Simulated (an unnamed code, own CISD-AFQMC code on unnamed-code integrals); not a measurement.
CH2O, SMILES `[CH]O` (lower singlet; H–C–O–H torsion 0°) (charge 0, multiplicity 1). This singlet lies 0.95 eV below the relaxed triplet at the level composite: frozen-core CCSD(T) with HF/cc-pV5Z and the correlation energy extrapolated as X^-3 from cc-pVQZ and cc-pV5Z, plus phaseless AFQMC minus CCSD(T) in cc-pVTZ // PBE0-D3(BJ)/def2-TZVP (unnamed code), with a statistical error of ±0.01 eV.

Cartesian coordinates (Å):
```xyz
4

C      0.6305     0.5399     0.0044
O     -0.6639     0.4349    -0.0031
H      1.0500    -0.5012     0.0051
H     -1.0166    -0.4737    -0.0065
```
Charge 0, multiplicity 1.

Frozen-core energies in cc-pVTZ from the unnamed code at a geometry from PBE0-D3(BJ)/def2-TZVP; the HF reference has <S^2> = 0.00 (restricted, and unstable towards unrestricted orbitals) and the T1 diagnostic is 0.018.

| level | energy (Ha) |
|---|---|
| HF | -113.82743 |
| MP2 | -114.21034 |
| CCSD | -114.22818 |

Q: Estimate the energies of CCSD(T), CCSDT, phaseless AFQMC, CISD trial (own CISD-AFQMC code on the unnamed code integrals; ±0.38 mHa) and CCSDT(Q), and give each level's difference from CCSDT(Q).

A: 
| level | energy (Ha) | difference from CCSDT(Q) (mHa) |
|---|---|---|
| MP2 | -114.21034 | 34.85 |
| CCSD | -114.22818 | 17.01 |
| CCSD(T) | -114.24388 | 1.31 |
| CCSDT | -114.24437 | 0.82 |
| phaseless AFQMC, CISD trial (own CISD-AFQMC code on the unnamed code integrals; ±0.38 mHa) | -114.24457 | 0.62 |
| CCSDT(Q) | -114.24519 | 0.00 |
